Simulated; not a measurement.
Dy, quintet (core potentials on Dy); B3LYP/def2-SVP run with an electronic-structure code.

Here is a job for the program.
Input for the program:
```yaml
crystal:
  periodic: [false, false, false]
  atoms:
    - {symbol: Dy, position_ang: [0.00000000, 0.00000000, 0.00000000]}
basis:
  gaussian:
    orbitals: def2-SVP
    final_grid: {core_spheres: 6, valence_spheres: 12, degree: 29}
hamiltonian:
  xc: b3lyp
magnetization: {spin_polarized: true, initial_magnetization: 4}
```

### Question
Write the output that the program gives for this input, abridged.

### Answer

```
Functional definition: B3LYP
basis functions trapped inside cores are left out: 1
578 factors; integrals over basis functions are off by at most 1.9e-4 eV
mean field evaluation 1: about -24063.6582 eV, gradient 2.1e1 eV
mean field evaluation 2: about -24016.0353 eV, gradient 1.6e2 eV
mean field evaluation 4: about -24065.2652 eV, gradient 1.5e1 eV
mean field evaluation 8: about -24066.9538 eV, gradient 4.7e-1 eV
mean field evaluation 16: about -24066.9628 eV, gradient 1.5e-1 eV
mean field evaluation 32: about -24066.9713 eV, gradient 2.2e-4 eV
mean field -24066.97128304 eV, -884.4448814725 hartree, gradient 1.4e-5 eV, S^2 6.003715; 5 other end points of the search recorded, 0 dependent functions left out
reference -24066.97142311 eV, -884.4448866201 hartree; 21, 17 occupied and 56, 60 virtual orbitals, 578 factors
Total energy: -24066.97142311 eV, -884.4448866201 hartree
```
